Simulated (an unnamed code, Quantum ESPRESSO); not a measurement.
# 2H-VOSe, 1 layer in an electric field, part 2 of 6

How does 2H-VOSe, 1 layer respond to a gate-like field without added charge?

Quantum ESPRESSO 7.5; plane-wave DFT, PBE, GBRV ultrasoft pseudopotentials; geometry and cross-check by the unnamed code with PAW datasets.

So far: The starting structure; Relaxation with the unnamed code.

### Step 3. Self-consistent run: no field

The zero-field run is the reference. tefield and dipfield are on already, so that all runs share k-points and boundary.

Level of this step: plane-wave DFT, PBE, GBRV ultrasoft pseudopotentials (Quantum ESPRESSO 7.5).

The input, f0.in:

```
&control
  prefix = 'f0'
  outdir = './out'
  pseudo_dir = './pseudo'
  calculation = 'scf'
  tprnfor = .true.
  tefield = .true.
  dipfield = .true.
/
&system
  ibrav = 0
  nat = 3
  ntyp = 3
  ecutwfc = 40
  ecutrho = 200
  occupations = 'smearing'
  smearing = 'fd'
  degauss = 0.004
  edir = 3
  emaxpos = 0.97
  eopreg = 0.04
  eamp = 0.0
  nspin = 2
  starting_magnetization(2) = 0.17
/
&electrons
  conv_thr = 1e-09
  mixing_beta = 0.4
  electron_maxstep = 120
  mixing_mode = 'plain'
/
ATOMIC_SPECIES
  Se  78.9710  se_pbe_v1.uspp.F.UPF
  V   50.9415  v_pbe_v1.4.uspp.F.UPF
  O   15.9990  o_pbe_v1.2.uspp.F.UPF
CELL_PARAMETERS angstrom
  3.03286830747558 -0.00000000000000 -0.00000000000000
  -1.51643415373779 2.62654100060657 0.00000000000000
  -0.00000000000000 -0.00000000000000 19.93781480830000
ATOMIC_POSITIONS crystal
  Se  0.333333333333 0.666666666667 0.432275064594
  V   0.000000000000 -0.000000000000 0.522048958293
  O   0.333333333333 0.666666666667 0.567128983913
K_POINTS automatic
  12 12 1 0 0 0
```

Launch:

```sh
> OMP_NUM_THREADS=1 mpirun -n 4 pw.x -nk 4 -in f0.in > f0.out
```

Output:

```text
Program PWSCF v.7.5 starts
[citation notice left out]

     Parallel version (MPI & OpenMP), running on       4 processor cores
     Number of MPI processes:                 4
     Threads/MPI process:                     1

     MPI processes distributed on     1 nodes
[...]
Current dimensions of program PWSCF are:
     Max number of different atomic species (ntypx) = 10
     Max number of k-points (npk) =  40000
     Max angular momentum in pseudopotentials (lmaxx) =  4
     Presently no symmetry can be used with electric field

     K-points division:     npool     =       4
     Subspace diagonalization in iterative solution of the eigenvalue problem:
     a serial algorithm will be used

     G-vector sticks info
     --------------------
     sticks:   dense  smooth     PW     G-vecs:    dense   smooth      PW
     Sum         451     361    121                51199    36727    7385

     Using Slab Decomposition

     bravais-lattice index     =            0
     lattice parameter (alat)  =       5.7313  a.u.
     unit-cell volume          =    1071.7954 (a.u.)^3
     number of atoms/cell      =            3
     number of atomic types    =            3
     number of electrons       =        25.00
     number of Kohn-Sham states=           17
     kinetic-energy cutoff     =      40.0000  Ry
     charge density cutoff     =     200.0000  Ry
     scf convergence threshold =      1.0E-09
     mixing beta               =       0.4000
     number of iterations used =            8  plain     mixing
     Exchange-correlation= SLA  PW   PBE  PBE
                           (   1   4   3   4   0   0   0)

     celldm(1)=   5.731290  celldm(2)=   0.000000  celldm(3)=   0.000000
     celldm(4)=   0.000000  celldm(5)=   0.000000  celldm(6)=   0.000000

     crystal axes: (cart. coord. in units of alat)
               a(1) = (   1.000000  -0.000000  -0.000000 )
               a(2) = (  -0.500000   0.866025   0.000000 )
               a(3) = (  -0.000000  -0.000000   6.573914 )

     reciprocal axes: (cart. coord. in units 2 pi/alat)
               b(1) = (  1.000000  0.577350  0.000000 )
               b(2) = (  0.000000  1.154701  0.000000 )
               b(3) = (  0.000000  0.000000  0.152116 )

     PseudoPot. # 1 for Se read from file:
     ./pseudo/se_pbe_v1.uspp.F.UPF
     Pseudo is Ultrasoft + core correction, Zval =  6.0
     Generated by new atomic code, or converted to UPF format
     Using radial grid of  877 points,  6 beta functions with:
                l(1) =   0
                l(2) =   0
                l(3) =   1
                l(4) =   1
                l(5) =   2
                l(6) =   2
     Q(r) pseudized with  8 coefficients,  rinner =    1.300   1.300   1.300
                                                       1.300   1.300

     PseudoPot. # 2 for V  read from file:
     ./pseudo/v_pbe_v1.4.uspp.F.UPF
     Pseudo is Ultrasoft + core correction, Zval = 13.0
     Generated by new atomic code, or converted to UPF format
     Using radial grid of  853 points,  6 beta functions with:
                l(1) =   0
                l(2) =   0
                l(3) =   1
                l(4) =   1
                l(5) =   2
                l(6) =   2
     Q(r) pseudized with  8 coefficients,  rinner =    1.100   1.100   1.100
                                                       1.100   1.100

     PseudoPot. # 3 for O  read from file:
     ./pseudo/o_pbe_v1.2.uspp.F.UPF
     Pseudo is Ultrasoft + core correction, Zval =  6.0
     Generated by new atomic code, or converted to UPF format
     Using radial grid of  737 points,  5 beta functions with:
                l(1) =   0
                l(2) =   0
                l(3) =   1
                l(4) =   1
                l(5) =   2
     Q(r) pseudized with  8 coefficients,  rinner =    0.900   0.900   0.900
                                                       0.900   0.900

     atomic species   valence    mass     pseudopotential
     Se                6.00    78.97100     Se( 1.00)
     V                13.00    50.94150     V ( 1.00)
     O                 6.00    15.99900     O ( 1.00)

     Starting magnetic structure
     atomic species   magnetization
     Se              0.000
     V               0.170
     O               0.000

     No symmetry found

   Cartesian axes

     site n.     atom                  positions (alat units)
         1        Se     tau(   1) = (  -0.0000000   0.5773503   2.8417390  )
         2        V      tau(   2) = (   0.0000000  -0.0000000   3.4319048  )
         3        O      tau(   3) = (  -0.0000000   0.5773503   3.7282571  )

     number of k points=    74  Fermi-Dirac smearing, width (Ry)=  0.0040
                       cart. coord. in units 2pi/alat
        k(    1) = (   0.0000000   0.0000000   0.0000000), wk =   0.0069444
        k(    2) = (   0.0000000   0.0962250   0.0000000), wk =   0.0138889
        k(    3) = (   0.0000000   0.1924501   0.0000000), wk =   0.0138889
        k(    4) = (   0.0000000   0.2886751   0.0000000), wk =   0.0138889
        k(    5) = (   0.0000000   0.3849002   0.0000000), wk =   0.0138889
        k(    6) = (   0.0000000   0.4811252   0.0000000), wk =   0.0138889
        k(    7) = (   0.0000000  -0.5773503   0.0000000), wk =   0.0069444
        k(    8) = (   0.0833333   0.0481125   0.0000000), wk =   0.0138889
        k(    9) = (   0.0833333   0.1443376   0.0000000), wk =   0.0138889
        k(   10) = (   0.0833333   0.2405626   0.0000000), wk =   0.0138889
[...]
k(   74) = (  -0.5000000  -0.8660254   0.0000000), wk =   0.0069444

     Dense  grid:    51199 G-vectors     FFT dimensions: (  25,  25, 180)

     Smooth grid:    36727 G-vectors     FFT dimensions: (  24,  24, 160)

     Check: negative core charge=   -0.000001
     Generating pointlists ...
     new r_m :   0.3406 (alat units)  1.9519 (a.u.) for type    1
     new r_m :   0.2677 (alat units)  1.5343 (a.u.) for type    2
     new r_m :   0.2677 (alat units)  1.5343 (a.u.) for type    3

     Initial potential from superposition of free atoms

     starting charge      24.9987, renormalised to      25.0000

     negative rho (up, down):  1.323E-03 9.571E-04

     Adding external electric field

     Computed dipole along edir(3) :
        Dipole                0.0003 Ry au,          0.0007 Debye
        Dipole field          0.0000 Ry au,

[...]
Dipole               -0.0906 Ry au,         -0.2303 Debye
[...]
total energy              =    -221.12524679 Ry
     estimated scf accuracy    <       0.00015164 Ry

     total magnetization       =     0.70 Bohr mag/cell
     absolute magnetization    =     0.89 Bohr mag/cell

     iteration #  9     ecut=    40.00 Ry     beta= 0.40
[...]
negative rho (up, down):  1.172E-03 1.794E-03

[...]
Dipole               -0.0907 Ry au,         -0.2307 Debye
[...]
Dipole               -0.0907 Ry au,         -0.2307 Debye
[...]
total energy              =    -221.12524988 Ry
     estimated scf accuracy    <       0.00035089 Ry

     total magnetization       =     0.68 Bohr mag/cell
     absolute magnetization    =     0.83 Bohr mag/cell

     iteration # 10     ecut=    40.00 Ry     beta= 0.40
[...]
negative rho (up, down):  1.175E-03 1.791E-03

[...]
Dipole               -0.0909 Ry au,         -0.2309 Debye
[...]
Dipole               -0.0909 Ry au,         -0.2309 Debye
[...]
total energy              =    -221.12538220 Ry
     estimated scf accuracy    <       0.00003556 Ry

     total magnetization       =     0.66 Bohr mag/cell
     absolute magnetization    =     0.78 Bohr mag/cell

     iteration # 11     ecut=    40.00 Ry     beta= 0.40
[...]
negative rho (up, down):  1.182E-03 1.784E-03

[...]
Dipole               -0.0906 Ry au,         -0.2304 Debye
[...]
Dipole               -0.0906 Ry au,         -0.2304 Debye
[...]
total energy              =    -221.12538420 Ry
     estimated scf accuracy    <       0.00001090 Ry

     total magnetization       =     0.65 Bohr mag/cell
     absolute magnetization    =     0.77 Bohr mag/cell

     iteration # 12     ecut=    40.00 Ry     beta= 0.40
[...]
negative rho (up, down):  1.182E-03 1.784E-03

[...]
Dipole               -0.0906 Ry au,         -0.2302 Debye
[...]
Dipole               -0.0906 Ry au,         -0.2302 Debye
[...]
total energy              =    -221.12539087 Ry
     estimated scf accuracy    <       0.00000061 Ry

     total magnetization       =     0.65 Bohr mag/cell
     absolute magnetization    =     0.76 Bohr mag/cell

     iteration # 13     ecut=    40.00 Ry     beta= 0.40
[...]
negative rho (up, down):  1.183E-03 1.782E-03

[...]
Dipole               -0.0906 Ry au,         -0.2303 Debye
[...]
Dipole               -0.0906 Ry au,         -0.2303 Debye
[...]
total energy              =    -221.12539118 Ry
     estimated scf accuracy    <       0.00000014 Ry

     total magnetization       =     0.64 Bohr mag/cell
     absolute magnetization    =     0.76 Bohr mag/cell

     iteration # 14     ecut=    40.00 Ry     beta= 0.40
[...]
negative rho (up, down):  1.183E-03 1.782E-03

[...]
Dipole               -0.0905 Ry au,         -0.2301 Debye
[...]
Dipole               -0.0905 Ry au,         -0.2301 Debye
[...]
total energy              =    -221.12539144 Ry
     estimated scf accuracy    <       0.00000006 Ry

     total magnetization       =     0.64 Bohr mag/cell
     absolute magnetization    =     0.75 Bohr mag/cell

     iteration # 15     ecut=    40.00 Ry     beta= 0.40
[...]
negative rho (up, down):  1.183E-03 1.782E-03

[...]
Dipole               -0.0905 Ry au,         -0.2301 Debye
[...]
Dipole               -0.0905 Ry au,         -0.2301 Debye
[...]
total energy              =    -221.12539148 Ry
     estimated scf accuracy    <       0.00000002 Ry

     total magnetization       =     0.64 Bohr mag/cell
     absolute magnetization    =     0.75 Bohr mag/cell

     iteration # 16     ecut=    40.00 Ry     beta= 0.40
[...]
negative rho (up, down):  1.183E-03 1.782E-03

[...]
Dipole               -0.0905 Ry au,         -0.2300 Debye
[...]
Dipole               -0.0905 Ry au,         -0.2300 Debye
[...]
Magnetic moment per site  (integrated on atomic sphere of radius R)
     atom   1 (R=0.341)  charge=  3.7619  magn= -0.0395
     atom   2 (R=0.268)  charge=  9.7528  magn=  0.4365
     atom   3 (R=0.268)  charge=  5.3823  magn=  0.0509

[...]
End of self-consistent calculation

     Number of k-points >= 100: set verbosity='high' to print the bands.

     the Fermi energy is    -1.0152 ev

!    total energy              =    -221.12539148 Ry
     estimated scf accuracy    <          6.4E-10 Ry
     smearing contrib. (-TS)   =      -0.00140696 Ry
     internal energy E=F+TS    =    -221.12398453 Ry

     The total energy is F=E-TS. E is the sum of the following terms:
     one-electron contribution =   -1228.35394206 Ry
     hartree contribution      =     614.89934202 Ry
     xc contribution           =     -56.61879169 Ry
     ewald contribution        =     448.94931116 Ry
     electric field correction =       0.00009604 Ry

     total magnetization       =     0.64 Bohr mag/cell
     absolute magnetization    =     0.75 Bohr mag/cell

     convergence has been achieved in  16 iterations

     negative rho (up, down):  1.183E-03 1.782E-03

     Forces acting on atoms (cartesian axes, Ry/au):

     atom    1 type  1   force =     0.00000004   -0.00000002   -0.00028546
     atom    2 type  2   force =    -0.00000005    0.00000003   -0.00082190
     atom    3 type  3   force =     0.00000001   -0.00000001    0.00110735

     Total force =     0.001408     Total SCF correction =     0.000076

[...]
=------------------------------------------------------------------------------=
   JOB DONE.
=------------------------------------------------------------------------------=
[key lines of the parts left out:]
Dipole field         -0.0011 Ry au,
```

Numbers from this step:

```
free energy             : -3008.5642 eV
energy at zero smearing : -3008.5546 eV
Fermi energy            : -1.015 eV
magnetization           : 0.64 μB
absolute magnetization  : 0.75 μB
dipole along the normal : -0.04788 e·Å
site moments            : -0.0395, 0.4365, 0.0509 μB
```

Routines nest. By routine:

```csv
routine,calls
PWSCF,1
electrons,1
c_bands,16
cegterg,592
h_psi,1826
fftw,57570
vloc_psi,1826
sum_band,16
calbec,2566
h_psi:calbec,1826
add_vuspsi,1826
s_psi,1826
init_run,1
init_us_2,1258
```

The run needed 16 iterations to bring the estimated error under 1e-09 Ry; the largest force on any atom, held or free, is 0.03 eV/Å. The cell keeps a moment of 0.6 μB.

### Step 4. Electrostatic potential

plot_num = 11 writes the bare and Hartree potential. It leaves out exchange and correlation, which fade slowly, so it flattens close to the surface.

The input, f0.pot.in:

```
&inputpp
  prefix = 'f0'
  outdir = './out'
  filplot = 'f0.pot.dat'
  plot_num = 11
/
```

Launch:

```sh
> OMP_NUM_THREADS=1 mpirun -n 4 pp.x -in f0.pot.in > f0.pot.out
```

Numbers from this step:

| Quantity | Value |
| --- | --- |
| work function of the upper face | 5.819 eV |
| slope of the potential above | 7.12e-6 eV/Å |
| upper vacuum line continued to the top atoms, over the Fermi level | 5.819 eV |
| work function of the lower face | 4.731 eV |
| slope of the potential below | -2.11e-5 eV/Å |
| lower vacuum line continued to the bottom atoms, over the Fermi level | 4.731 eV |

The vacuum is flat to 0.1 meV/Å, so its level is well defined. Inside the slab the curve depends on the local part of the pseudopotentials; only the vacuum level has a meaning of its own.

[end of part 2 of 6]

[Logs are printed without paths, hosts, clocks, repeated set-up lines and the standing remarks that a program may print on its own settings, such as how far it seeks lower states.]

[Hosts, paths, dates, database ids (printed as entryN), source tags and the programs' standing remarks are cut or masked in the printed files.]

[Maps of the electrostatic potential energy from the unnamed code leave out the sawtooth potential of an applied field or a dipole correction, so their vacuum need not be flat; planar profiles and work functions include it.]
